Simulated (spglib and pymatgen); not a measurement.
Simulated powder pattern, Cu Kα, λ = 1.54184 Å (kinematic, ideal powder, no thermal factors, no anomalous dispersion; the 14 strongest lines at most, above 1 %, up to 2θ = 90°):

```tsv
2θ (°)	I/Imax (%)
14.78	7.5
24.25	70
29.81	99
34.56	100
42.67	31
49.68	64
56.02	15
59.02	35
61.93	21
67.52	16
72.89	9.3
78.12	7.5
80.69	14
83.24	26
```

Q: Which structure gives this pattern?
A. Rb2NaScI6, Fm-3m (No. 225), a = b = c = 11.9470 Å, α = β = γ = 90.00°
B. Rb2NaBiCl6, Fm-3m (No. 225), a = b = c = 10.9520 Å, α = β = γ = 90.00°
C. Rb2NaScCl6, Fm-3m (No. 225), a = b = c = 10.3814 Å, α = β = γ = 90.00°
D. Rb2LiScCl6, Fm-3m (No. 225), a = b = c = 10.2324 Å, α = β = γ = 90.00°

A: C, Rb2NaScCl6, Fm-3m (No. 225), a = b = c = 10.3814 Å, α = β = γ = 90.00°

Other candidates: Rb2LiScCl6, DFT-relaxed, Materials Project mp-1113928; Rb2NaScI6, DFT-relaxed, Materials Project mp-1114119; Rb2NaBiCl6, DFT-relaxed, Materials Project mp-989520.

The structure is the DFT-relaxed one (GGA, GGA+U or r2SCAN) of Materials Project entry mp-1113963. By spglib and pymatgen, symprec 0.01 Å.
